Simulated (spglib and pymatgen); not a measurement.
Space group I4/mcm (No. 140); a = b = 8.411 Å, c = 14.665 Å, α = β = γ = 90.00°

```tsv
atom	site	symmetry	x	y	z
Tl	4a	422	0.0000	0.0000	0.2500
Sn	8h	m.2m	0.3210	0.1790	0.0000
Br	16l	..m	0.1632	0.3368	0.1368
Br	4c	4/m..	0.0000	0.0000	0.0000
```

Problem. Generate every atomic position in the conventional cell.

Solution. 32 atoms, in fractional coordinates:

```
atom       x       y       z
----  ------  ------  ------
Tl    0.0000  0.0000  0.2500
Tl    0.0000  0.0000  0.7500
Tl    0.5000  0.5000  0.2500
Tl    0.5000  0.5000  0.7500
Sn    0.1790  0.3210  0.5000
Sn    0.1790  0.6790  0.0000
Sn    0.3210  0.1790  0.0000
Sn    0.3210  0.8210  0.5000
Sn    0.6790  0.1790  0.5000
Sn    0.6790  0.8210  0.0000
Sn    0.8210  0.3210  0.0000
Sn    0.8210  0.6790  0.5000
Br    0.1632  0.3368  0.1368
Br    0.1632  0.3368  0.8632
Br    0.1632  0.6632  0.3632
Br    0.1632  0.6632  0.6368
Br    0.3368  0.1632  0.3632
Br    0.3368  0.1632  0.6368
Br    0.3368  0.8368  0.1368
Br    0.3368  0.8368  0.8632
Br    0.6632  0.1632  0.1368
Br    0.6632  0.1632  0.8632
Br    0.6632  0.8368  0.3632
Br    0.6632  0.8368  0.6368
Br    0.8368  0.3368  0.3632
Br    0.8368  0.3368  0.6368
Br    0.8368  0.6632  0.1368
Br    0.8368  0.6632  0.8632
Br    0.0000  0.0000  0.0000
Br    0.0000  0.0000  0.5000
Br    0.5000  0.5000  0.0000
Br    0.5000  0.5000  0.5000
```

The structure is the DFT-relaxed one (GGA, GGA+U or r2SCAN) of Materials Project entry mp-568244. Analysis: spglib and pymatgen, 0.01 Å.
